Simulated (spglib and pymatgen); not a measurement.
```cif
data_Ag4Li12
_chemical_formula_sum 'Li12 Ag4'
_space_group_name_H-M_alt 'Fm-3m'
_space_group_IT_number 225
_space_group_name_Hall '-F 4 2 3'
_cell_length_a 6.40390
_cell_length_b 6.40390
_cell_length_c 6.40390
_cell_angle_alpha 90.000
_cell_angle_beta 90.000
_cell_angle_gamma 90.000
loop_
_atom_site_label
_atom_site_type_symbol
_atom_site_symmetry_multiplicity
_atom_site_Wyckoff_symbol
_atom_site_fract_x
_atom_site_fract_y
_atom_site_fract_z
_atom_site_occupancy
Li1 Li 8 c 0.25000 0.25000 0.25000 1
Li2 Li 4 b 0.50000 0.50000 0.50000 1
Ag1 Ag 4 a 0.00000 0.00000 0.00000 1
```

### Question
Do the factor-group analysis of the Γ-point phonons.

### Answer
Point group m-3m, 4 atoms in the primitive cell, 12 modes. Γ = T2g + 3T1u. Acoustic: T1u. IR active: 2T1u. Raman active: T2g. Silent: none. (Labels as in phonopy's character tables, standard setting.)

Structure: Materials Project mp-865875, relaxed with DFT. By spglib and pymatgen, symprec 0.01 Å.
